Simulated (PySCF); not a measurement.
Input file for PySCF: R-HF/3-21G on CHF3 (SMILES FC(F)F), a point of a bond scan (R = 1.308 Å).

```python
from pyscf import gto, scf, dft, mp
from pyscf.data.elements import chemcore

mol = gto.M(
    atom='''
    F     1.11385345   -0.58534346   -0.10253967
    C     0.00642121    0.02741019    0.33826931
    F    -1.05857462   -0.68586080   -0.05315646
    F    -0.06256475    1.24010295   -0.22812539
    H     0.03117085    0.13305879    1.64207950
    ''',
    basis='3-21g',
    charge=0, spin=0, verbose=3, max_memory=1800)
mf = scf.RHF(mol)
mf.conv_tol = 1e-8
mf.max_cycle = 100
mf.kernel()
if not mf.converged:
    mf = mf.newton().run(mf.mo_coeff, mf.mo_occ)
```

Task: What total energy does the run end on?

Result: -334.9245 hartree.
